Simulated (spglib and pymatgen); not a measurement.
```cif
data_Al36Ho8Ir12
_chemical_formula_sum 'Ho8 Al36 Ir12'
_space_group_name_H-M_alt 'Cmcm'
_space_group_IT_number 63
_space_group_name_Hall '-C 2c 2'
_cell_length_a 12.94138
_cell_length_b 7.55460
_cell_length_c 9.41002
_cell_angle_alpha 90.000
_cell_angle_beta 90.000
_cell_angle_gamma 90.000
loop_
_atom_site_label
_atom_site_type_symbol
_atom_site_symmetry_multiplicity
_atom_site_Wyckoff_symbol
_atom_site_fract_x
_atom_site_fract_y
_atom_site_fract_z
_atom_site_occupancy
Ho1 Ho 8 g 0.33864 0.33344 0.25000 1
Al1 Al 4 c 0.00000 0.13023 0.25000 1
Al2 Al 16 h 0.16702 0.16849 0.07387 1
Al3 Al 8 f 0.00000 0.66646 0.05051 1
Al4 Al 8 g 0.10445 0.44420 0.25000 1
Ir1 Ir 8 e 0.32788 0.00000 0.00000 1
Ir2 Ir 4 a 0.00000 0.00000 0.00000 1
```

**Question.** Decompose the zone-centre vibrations into irreducible representations and say which are IR or Raman active.

**Answer.** Point group mmm, 28 atoms in the primitive cell, 84 modes. Γ = 11Ag + 11B1g + 8B2g + 9B3g + 8Au + 12B1u + 14B2u + 11B3u. Acoustic: B1u + B2u + B3u. IR active: 11B1u + 13B2u + 10B3u. Raman active: 11Ag + 11B1g + 8B2g + 9B3g. Silent: 8Au. (Labels as in phonopy's character tables, standard setting.)

The structure is the DFT-relaxed one (GGA, GGA+U or r2SCAN) of Materials Project entry mp-1212357. By spglib and pymatgen, symprec 0.01 Å.
